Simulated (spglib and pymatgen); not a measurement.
The cell below is in an arbitrary setting: basis, origin, orientation and order of atoms are not standard.

```yaml
crystal:
  lattice:
    - [0.00000, 0.00000, 37.57938]
    - [0.00000, 3.63787, 25.05292]
    - [-3.15049, -1.81894, 25.05292]
  atoms:
    - { symbol: Ag, position: [0.26921, 0.22906, 0.63667] }
    - { symbol: Ag, position: [0.42625, 0.22906, 0.63667] }
    - { symbol: Ag, position: [0.92625, 0.22906, 0.63667] }
    - { symbol: Ag, position: [0.76921, 0.22906, 0.63667] }
    - { symbol: Nb, position: [0.84773, 0.59292, 0.27281] }
    - { symbol: Nb, position: [0.07545, 0.86520, 0.90895] }
    - { symbol: Nb, position: [0.62001, 0.95678, 0.00053] }
    - { symbol: Nb, position: [0.34773, 0.86520, 0.00053] }
    - { symbol: Nb, position: [0.59773, 0.22906, 0.63667] }
    - { symbol: Nb, position: [0.57545, 0.50134, 0.27281] }
    - { symbol: Nb, position: [0.12001, 0.59292, 0.36439] }
    - { symbol: Nb, position: [0.09773, 0.22906, 0.63667] }
    - { symbol: O, position: [0.14215, 0.74840, 0.84725] }
    - { symbol: O, position: [0.01463, 0.53782, 0.15601] }
    - { symbol: O, position: [0.51463, 0.74840, 0.94543] }
    - { symbol: O, position: [0.55331, 0.01848, 0.11733] }
    - { symbol: O, position: [0.18083, 0.92030, 0.11733] }
    - { symbol: O, position: [0.34517, 0.98034, 0.13923] }
    - { symbol: O, position: [0.13215, 0.92030, 0.84725] }
    - { symbol: O, position: [0.68083, 0.70972, 0.32791] }
    - { symbol: O, position: [0.05331, 0.70972, 0.42609] }
    - { symbol: O, position: [0.84773, 0.98034, 0.88539] }
    - { symbol: O, position: [0.56331, 0.01848, 0.94543] }
    - { symbol: O, position: [0.84517, 0.73162, 0.38795] }
    - { symbol: O, position: [0.69120, 0.22906, 0.63667] }
    - { symbol: O, position: [0.50426, 0.22906, 0.63667] }
    - { symbol: O, position: [0.85029, 0.47778, 0.13411] }
    - { symbol: O, position: [0.00426, 0.22906, 0.63667] }
    - { symbol: O, position: [0.63215, 0.43964, 0.32791] }
    - { symbol: O, position: [0.64215, 0.43964, 0.15601] }
    - { symbol: O, position: [0.06331, 0.53782, 0.42609] }
    - { symbol: O, position: [0.19120, 0.22906, 0.63667] }
    - { symbol: O, position: [0.34773, 0.47778, 0.38795] }
    - { symbol: O, position: [0.35029, 0.72650, 0.88539] }
```

Question: Determine the space group and list the independent atoms.

Answer: Trigonal, point group -3m, Pearson symbol hR34; the primitive cell holds 34 atoms. Sites, in one of the equivalent choices of origin:

Space group R-3c, hexagonal axes (No. 167); a = b = 6.3010 Å, c = 37.5794 Å, α = β = 90.00°, γ = 120.00°

| atom | site | symmetry | x | y | z |
|---|---|---|---|---|---|
| Nb | 18e | .2 | 0.3639 | 0.3639 | 0.7500 |
| Nb | 6b | -3. | 0.0000 | 0.0000 | 0.0000 |
| Ag | 12c | 3. | 0.0000 | 0.0000 | 0.1715 |
| O | 36f | 1 | 0.2433 | 0.2760 | 0.0310 |
| O | 18e | .2 | 0.2487 | 0.2487 | 0.2500 |
| O | 12c | 3. | 0.0000 | 0.0000 | 0.0935 |

Coordinates from mp-1200403 of the Materials Project (computed, not measured). Worked out with spglib and pymatgen to 0.01 Å.
